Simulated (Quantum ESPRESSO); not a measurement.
# Quadrupole interaction in Cs2TlAsI6

```xyz
10
Lattice="0.0000 6.2090 6.2090 6.2090 0.0000 6.2090 6.2090 6.2090 0.0000" Properties=species:S:1:pos:R:3 pbc="T T T"
Cs     9.3134     9.3134     9.3134
Cs     3.1045     3.1045     3.1045
Tl     6.2090     6.2090     6.2090
As     0.0000     0.0000     0.0000
I      2.8899     6.2090     6.2090
I      9.5280     6.2090     6.2090
I      6.2090     2.8899     6.2090
I      6.2090     9.5280     6.2090
I      6.2090     6.2090     2.8899
I      6.2090     6.2090     9.5280
```
Geometry: a computed entry of the Materials Project; it was not checked against measured cells. It is Cs2TlAsI6 in Fm-3m; whether this form has been observed was not checked. Stability against distortions was not tested.

Principal values are ordered |Vxx| ≤ |Vyy| ≤ |Vzz|, η = (Vxx − Vyy)/Vzz, and C_Q = eQVzz/h is given by its size. Cores are frozen. I had no test against all-electron runs. Spin–orbit coupling is left out, a limit on I. Static lattice: thermal averaging is not included.

Quadrupole moments taken as inputs (sizes, barn, from the tables of PySCF and pymatgen): ¹³³Cs 0.00343, ⁷⁵As 0.314, ¹²⁷I 0.696.

Question: What do the calculations give at each independent site (field gradients by the PAW reconstruction of the field gradient on a scalar-relativistic PBE ground state (a modified build of Quantum ESPRESSO, JTH datasets), 20 Ha, k-mesh 3×3×3 through Γ)?

Answer: 
| site | site symmetry | Vzz (10²¹ V/m²) | η_Q | ∣C_Q∣ (MHz) |
|---|---|---|---|---|
| Cs (atoms 1, 2) | -43m | 0 | – | 0 (¹³³Cs) |
| Tl (atom 3) | m-3m | 0 | – | – |
| As (atom 4) | m-3m | 0 | – | 0 (⁷⁵As) |
| I (atoms 5, 6, 7, 8, 9, 10) | 4mm | 52.73 | 0.00 | 887 (¹²⁷I) |
